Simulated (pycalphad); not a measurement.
All values are pycalphad results on the COST 507 light-alloy database (1999) (1 atm), not direct measurements. The data set is of 1999 and partly superseded. Amounts are mole fractions of atoms.

**Question.** Give the equilibrium state of Al-93.01Zn (wt.%) at 650 K.

**Answer.** HCP_ZN, fraction 0.586, with 98.7 Zn wt.%; FCC_A1, fraction 0.414, with 83.2 Zn wt.%.

FCC_A1 is fcc; HCP_ZN is hcp (Zn).
